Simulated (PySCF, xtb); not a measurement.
ethyl acetate (C4H8O2), SMILES CCOC(C)=O.

Coordinates come from a r2SCAN-D4/def2-SVP optimisation. The values are those of a single conformer.

Level of theory: PySCF with IEF-PCM-PBE0/def2-SVP.

The values are the electrostatic part of the solvation free energy, E(continuum) − E(gas) at the gas-phase geometry, in a cavity of scaled van der Waals radii (PySCF's table); cavitation and dispersion terms are not included. In vacuum the orbital gap is 8.29 eV. The dipole moment in vacuum is 1.75 D.

Computed values in water (ε = 78.36), acetonitrile (ε = 35.69), tetrahydrofuran (ε = 7.43):
| solvent | ε | ΔG(elec) (kcal/mol) | dipole (D) | gap (eV) |
|---|---|---|---|---|
| water | 78.36 | -4.6 | 2.25 | 8.41 |
| acetonitrile | 35.69 | -4.5 | 2.24 | 8.41 |
| tetrahydrofuran | 7.43 | -3.8 | 2.15 | 8.39 |

For comparison, GFN2-xTB/ALPB(water) (xtb, at the GFN2-xTB geometry, all terms of that model) gives -4.0 kcal/mol.
